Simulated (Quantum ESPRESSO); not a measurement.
Field gradients of SnH₄(NF)₂ from a PBE PAW density (pw.x of a modified build of Quantum ESPRESSO, JTH datasets) with the all-electron reconstruction of Petrilli and co-workers, 30 Ha, k-mesh 7×7×5 through Γ:

```yaml
crystal:
  lattice:
    - [5.42693, -1.65164, 0.00000]
    - [5.42693, 1.65164, 0.00000]
    - [-1.39492, 0.00000, 4.90593]
  atoms:
    - { symbol: Sn, position: [0.00000, 0.00000, 0.00000] }
    - { symbol: H, position: [0.39084, 0.39084, 0.56651] }
    - { symbol: H, position: [0.60916, 0.60916, 0.43349] }
    - { symbol: H, position: [0.29797, 0.29797, 0.77737] }
    - { symbol: H, position: [0.70203, 0.70203, 0.22263] }
    - { symbol: N, position: [0.39178, 0.39178, 0.76790] }
    - { symbol: N, position: [0.60822, 0.60822, 0.23210] }
    - { symbol: F, position: [0.12030, 0.12030, 0.75256] }
    - { symbol: F, position: [0.87970, 0.87970, 0.24744] }
```
The geometry is a computed Materials Project entry, not a measured one. It is SnH4(NF)2 in C2/m; whether this form has been observed was not checked. Stability against distortions was not tested. Forces on the atoms reach 0.24 eV/Å at this level.

Vzz is the sum of three terms, each taken along its main axis: the smooth valence density, the ions (nucleus and frozen core) with the augmentation charges of all other spheres, and the all-electron minus smooth density in the atom's own sphere. The split hangs on the datasets.  Cores are frozen. Against all-electron runs on small test molecules, this scheme's |Vzz| missed by −3 to +1 % on H, under 1 % on N, −6 to +4 % (−29 % in KF) on F. Sn had no test against all-electron runs. Spin–orbit coupling is left out, a limit on Sn.

| site | smooth valence density | ions and other spheres | own sphere | Vzz (a.u.) |
|---|---|---|---|---|
| Sn (atom 1) | -0.049 | 0.050 | [?] | [?] |
| H1 (atoms 2, 3) | -1.079 | 1.426 | [?] | [?] |
| H2 (atoms 4, 5) | -1.244 | 1.556 | [?] | [?] |
| N (atoms 6, 7) | 0.044 | 0.060 | [?] | [?] |
| F (atoms 8, 9) | -0.074 | 0.269 | [?] | [?] |

Some entries are withheld; supply them.


- Sn (atom 1), own sphere: 1.460
- Sn (atom 1), Vzz (a.u.): 1.461
- H1 (atoms 2, 3), own sphere: -0.003
- H1 (atoms 2, 3), Vzz (a.u.): 0.343
- H2 (atoms 4, 5), own sphere: -0.003
- H2 (atoms 4, 5), Vzz (a.u.): 0.308
- N (atoms 6, 7), own sphere: 0.116
- N (atoms 6, 7), Vzz (a.u.): 0.221
- F (atoms 8, 9), own sphere: 0.913
- F (atoms 8, 9), Vzz (a.u.): 1.107
